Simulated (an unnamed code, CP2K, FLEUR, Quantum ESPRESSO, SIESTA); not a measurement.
# LaIn (Cm, 2 atoms in the cell) computed with different codes at matched settings

Self-consistent single point.

```xyz
2
Lattice="3.9541 0.0000 0.0000 0.0000 3.9541 0.0000 0.0000 0.0000 3.9541" Properties=species:S:1:pos:R:3 pbc="T T T"
La     1.9881     1.9661     1.9952
In    -0.0111     0.0109    -0.0182
```

All programs got the same cell, k-point mesh and kind of occupations (in the unnamed code's words: kpoints.mp_grid.grid = 6 6 6; scf.occupations.method = fermi_dirac; scf.occupations.width = 0.1 eV); potentials, basis and cutoffs are each program's usual ones.

```tsv
code	model	pressure (GPa)	largest force (eV/Å)	k-points	cutoff
SIESTA	GGA PBEsol, numerical atomic orbitals DZP, PseudoDojo PBEsol standard norm-conserving potentials (rewritten from UPF to PSML)	-1.53	0.107	132	grid 400 Ry
Quantum ESPRESSO	PBEsol, GBRV 1.5 ultrasoft (PBESOL) pseudopotentials	-2.57	0.097	112	40 Ry
CP2K	PBEsol, GPW, DZVP-MOLOPT-SR-GTH basis, GTH-PBE potentials (GTH_POTENTIALS)	-1.53	0.111	112	grid 500 Ry
unnamed code	PBEsol, default PAW files made with PBE	-2.13	0.098	112	default
FLEUR	PBEsol, all-electron FLAPW (FLEUR), scalar-relativistic valence	–	0.100	112	Kmax 3.8 1/bohr
```

Size of the force on each atom (eV/Å): Sizes of forces hide their directions.

| code | La1 | In2 |
|---|---|---|
| SIESTA | 0.103 | 0.107 |
| Quantum ESPRESSO | 0.097 | 0.097 |
| CP2K | 0.100 | 0.111 |
| unnamed code | 0.098 | 0.098 |
| FLEUR | 0.100 | 0.100 |

A dash marks a value that a program does not give, or that is left out as unsure.

The spread over the programs that give each value: pressure within 1.04 GPa; largest force within 0.014 eV/Å.

The starting cell comes from a database of computed structures (which also holds hypothetical and non-ambient phases and stackings), without a prior relaxation at this level. Its atoms were displaced at random from the sites of space group no. 221.

Q: Why do the programs differ, and what cannot be compared?

A: Differences of this kind can come from the potentials, where these differ, and from what each basis and cutoff leave unconverged. The zero of total energies and Fermi levels follows the potentials and each program's conventions, so they are not compared here. SIESTA and CP2K use small atom-centred bases, whose incompleteness enters pressures, forces and empty levels differently from a plane-wave cutoff. FLEUR treats all electrons, but the usual bases taken here (sphere radii, linearisation, local orbitals, empty states) were not tested for convergence, so the values are no reference for the others. The unnamed code's pressure is given at a fixed set of plane waves, as the other plane-wave codes print theirs. The programs reduce the same mesh by symmetry to different extents, which changes the work and not the result.

Left out of this page: ABINIT (stopped by limits of time or memory); Elk (not drawn, or without a comparable value).

The unnamed code is a program for electronic structure.

Keys are those of the unnamed code.
